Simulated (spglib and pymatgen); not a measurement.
YbCoGe2: orthorhombic, a = 4.2067 Å, b = 16.7746 Å, c = 4.1157 Å, α = 90.00°, β = 90.00°, γ = 90.00°.

Problem. Give the spacings of the planes (-1 -2 3) and (1 2 -2) and the angle between them.

Solution. d(-1 -2 3) = 1.289 Å, d(1 2 -2) = 1.805 Å, angle between normals 171.4°; both lie in the zone [-2 1 0].

Problem. Give the spacings of the planes (2 -1 0) and (0 -1 2) and the angle between them.

Solution. d(2 -1 0) = 2.087 Å, d(0 -1 2) = 2.043 Å, angle between normals 89.1°; both lie in the zone [-1 -2 -1].

Problem. Compute d for (-1 3 1) and (0 3 -1) and their interplanar angle.

Solution. d(-1 3 1) = 2.604 Å, d(0 3 -1) = 3.315 Å, angle between normals 103.5°; both lie in the zone [-6 -1 -3].

Structure: Materials Project mp-1086674, relaxed with DFT. Worked out with spglib and pymatgen to 0.01 Å.
